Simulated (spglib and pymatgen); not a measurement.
Space group Pnma (No. 62); a = 7.2165 Å, b = 4.4604 Å, c = 7.7466 Å, α = β = γ = 90.00°

```tsv
atom	site	symmetry	x	y	z
Tb	4c	.m.	0.0078	0.2500	0.6986
Al	4c	.m.	0.1740	0.2500	0.0778
Au	4c	.m.	0.2870	0.2500	0.4063
```

Q: Do the factor-group analysis of the Γ-point phonons.

A: Point group mmm, 12 atoms in the primitive cell, 36 modes. Γ = 6Ag + 3B1g + 6B2g + 3B3g + 3Au + 6B1u + 3B2u + 6B3u. Acoustic: B1u + B2u + B3u. IR active: 5B1u + 2B2u + 5B3u. Raman active: 6Ag + 3B1g + 6B2g + 3B3g. Silent: 3Au. (Labels as in phonopy's character tables, standard setting.)

The structure is the DFT-relaxed one (GGA, GGA+U or r2SCAN) of Materials Project entry mp-1095572. By spglib and pymatgen, symprec 0.01 Å.
